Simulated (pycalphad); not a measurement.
An equivalent pycalphad script:

```python
from pycalphad import Database, equilibrium, calculate, variables as v
import numpy as np
db = Database('COST507.tdb')
comps = ['CR', 'MG', 'VA']
phases = ['BCC_A2', 'HCP_A3', 'LIQUID']
eq = equilibrium(db, comps, phases, {v.X('MG'): 0.0119, v.T: np.arange(1650, 349, -40), v.P: 101325, v.N: 1}, output=['HM', 'SM'])
```

Computed with pycalphad from the COST 507 light-alloy database (1999), at 1 atm. No gas phase is included, though pure Mg would boil below 1650 K. The database dates from 1999; later assessments differ in places, in temperatures and in the compounds included. Amounts are mole fractions of atoms. Kinetics are ignored, which matters at the lower temperatures.

Results at three of the temperatures:

```
T = 1650.00 K, P = 101325 Pa, N = 1 mol of atoms
G = -79612 J/mol, H = 43914 J/mol, S = 74.86 J/(mol K)  (SER reference)
chemical potentials (J/mol): Cr -79335, Mg -102572
phase             fraction      x(Cr)      x(Mg)
BCC_A2              0.9881     1.0000   4.14e-05
LIQUID              0.0119     0.0017     0.9983
```

```
T = 1250.00 K, P = 101325 Pa, N = 1 mol of atoms
G = -51853 J/mol, H = 27926 J/mol, S = 63.82 J/(mol K)  (SER reference)
chemical potentials (J/mol): Cr -51669, Mg -67102
phase             fraction      x(Cr)      x(Mg)
BCC_A2              0.9881     1.0000   4.72e-05
LIQUID              0.0119   0.000142     0.9999
```

```
T = 530.00 K, P = 101325 Pa, N = 1 mol of atoms
G = -14335 J/mol, H = 5840 J/mol, S = 38.07 J/(mol K)  (SER reference)
chemical potentials (J/mol): Cr -14277, Mg -19197
phase             fraction      x(Cr)      x(Mg)
BCC_A2              0.9881     1.0000   4.22e-05
HCP_A3              0.0119   2.42e-05     1.0000
```

Changes of the phase set, refined by bisection:

```json
[
 {"T (K)": "923.0", "phases above": "BCC_A2 + LIQUID", "phases below": "BCC_A2 + HCP_A3"}
]
```

BCC_A2 is bcc; HCP_A3 is hcp.
